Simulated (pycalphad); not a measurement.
CALPHAD calculation (pycalphad, COST 507 light-alloy database (1999)), 1 atm. The database dates from 1999; later assessments differ in places, in temperatures and in the compounds included.

Molar enthalpy of Al-0.2861Zn-1.861Sn (wt.%) in equilibrium (SER reference):

| T (K) | H (kJ/mol) | phases |
|---|---|---|
| 1100 | 34.21 | liquid |
| 1060 | 32.94 | liquid |
| 1020 | 31.67 | liquid |
| 980 | 30.40 | liquid |
| 960 | 29.77 | liquid |
| 940 | 29.14 | liquid |
| 900 | 17.64 | fcc + liquid |
| 860 | 15.92 | fcc + liquid |
| 820 | 14.60 | fcc + liquid |
| 780 | 13.34 | fcc + liquid |
| 740 | 12.11 | fcc + liquid |
| 700 | 10.91 | fcc + liquid |
| 660 | 9.74 | fcc + liquid |
| 620 | 8.58 | fcc + liquid |
| 580 | 7.45 | fcc + liquid |
| 540 | 6.34 | fcc + liquid |
| 500 | 5.22 | fcc + bct (Sn) |
| 480 | 4.68 | fcc + bct (Sn) |
| 460 | 4.14 | fcc + bct (Sn) |
| 420 | 3.09 | fcc + bct (Sn) |
| 380 | 2.06 | fcc + bct (Sn) |

Cooling from 940 K to 500 K, across the freezing range, releases 23.9 kJ/mol, or 872 J/g. The slope is 32 J/(mol K) in the liquid and 27 J/(mol K) just below the solidus, where it includes any heat of precipitation. Liquidus 930 K, solidus 502 K. Changes were sought between steps of 20 K, so a narrower field can be missed.
